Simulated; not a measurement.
Pulling on the Mg1–I3 bond in FIMg (SMILES [F][Mg][I]) (multiplicity 1 held, fragments rigid). Energies count from the point at 2.532 Å.
Geometry at that point (charge 0, multiplicity 1):
```csv
atom,x (Å),y (Å),z (Å)
Mg,0.0000,0.0000,-1.6006
F,0.0000,0.0000,-3.3514
I,0.0000,0.0000,0.9315
```

R- and RO- levels are restricted; in cc, def2 and unpolarised 6-31G sets they are followed outwards from rest. Unrestricted levels (U-) break spin symmetry where that is lower. Active spaces are followed from a long bond inwards. Levels need not reach the same state.

Correlated levels freeze the cores. Filled d and f shells under p-block atoms count as core.

Codes used: the program. Values without a source in brackets are computed. In def2 rows elements past Kr take small-core potentials, without spin–orbit coupling.

### Question
Estimate the energy at R = 8.103 Å that U-MP2/def2-TZVPPD returns for this input.

### Answer
348 kJ/mol

### Question
What energy at R = 8.103 Å does FIC-MRCISD+Q on CASSCF(6,4)/def2-TZVPPD give?

### Answer
341 kJ/mol

### Question
Give the energy at R = 8.103 Å at the level R-PBE/def2-TZVPPD.

### Answer
371 kJ/mol

Doubts at one or more of the structures used: a restricted determinant that unrestricted orbitals would lower (R-PBE/def2-TZVPPD); a spin-contaminated determinant (U-MP2/def2-TZVPPD); active orbitals that take no part (FIC-MRCISD+Q on CASSCF(6,4)/def2-TZVPPD).
